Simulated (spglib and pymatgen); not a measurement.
```xyz
32
Lattice="9.6306 0.0000 0.0000 0.0000 8.2721 0.0000 -0.7795 0.0000 13.2574" Properties=species:S:1:pos:R:3 pbc="T T T"
Se     5.1987     2.5668     5.4528
Se     3.6524     5.7053     7.8046
Se     4.0422     6.7029     1.1759
Se     4.8089     1.5692    12.0815
Se     6.8890     1.9009     6.9243
Se     1.9621     6.3712     6.3331
Se     1.5723     6.0370    12.9618
Se     7.2788     2.2351     0.2956
Se     6.8230     3.3386     8.7844
Se     2.0281     4.9335     4.4731
Se     1.6384     7.4747    11.1018
Se     7.2128     0.7974     2.1557
Se     8.5657     4.8723     8.4967
Se     0.2854     3.3998     4.7607
Se    -0.1044     0.7362    11.3894
Se     8.9555     7.5359     1.8680
Se     7.5968     6.8601     7.7277
Se     1.2543     1.4121     5.5297
Se     0.8645     2.7240    12.1584
Se     7.9866     5.5481     1.0990
Se     7.8750     6.9163     5.3878
Se     0.9761     1.3558     7.8696
Se     1.3659     2.7803     1.2409
Se     7.4853     5.4919    12.0165
Se     5.8746     6.1578     4.4399
Se     2.9765     2.1144     8.8175
Se     3.3663     2.0217     2.1888
Se     5.4849     6.2504    11.0686
Se     6.2130     3.9177     3.8287
Se     2.6382     4.3544     9.4287
Se     3.0279     8.0537     2.8000
Se     5.8232     0.2184    10.4574
```

Task: What is the symmetry of this crystal? Give space group, standard cell and sites.

Result: Monoclinic, point group 2/m, Pearson symbol mP32; the primitive cell holds 32 atoms. Sites, in one of the equivalent choices of origin:

Space group P2₁/c (No. 14); a = 9.631 Å, b = 8.272 Å, c = 13.280 Å, α = 90.00°, β = 93.37°, γ = 90.00°

```json
[
 {"atom": "Se", "site": "4e", "symmetry": "1", "x": "0.5731", "y": "0.3103", "z": "0.4113"},
 {"atom": "Se", "site": "4e", "symmetry": "1", "x": "0.7576", "y": "0.2702", "z": "0.0223"},
 {"atom": "Se", "site": "4e", "symmetry": "1", "x": "0.7621", "y": "0.0964", "z": "0.1626"},
 {"atom": "Se", "site": "4e", "symmetry": "1", "x": "0.0587", "y": "0.4110", "z": "0.3591"},
 {"atom": "Se", "site": "4e", "symmetry": "1", "x": "0.1640", "y": "0.1707", "z": "0.4171"},
 {"atom": "Se", "site": "4e", "symmetry": "1", "x": "0.1494", "y": "0.3361", "z": "0.0936"},
 {"atom": "Se", "site": "4e", "symmetry": "1", "x": "0.3629", "y": "0.2444", "z": "0.1651"},
 {"atom": "Se", "site": "4e", "symmetry": "1", "x": "0.6685", "y": "0.4736", "z": "0.2888"}
]
```

The structure is the DFT-relaxed one (GGA, GGA+U or r2SCAN) of Materials Project entry mp-542605. (spglib and pymatgen; tolerance 0.01 Å.)
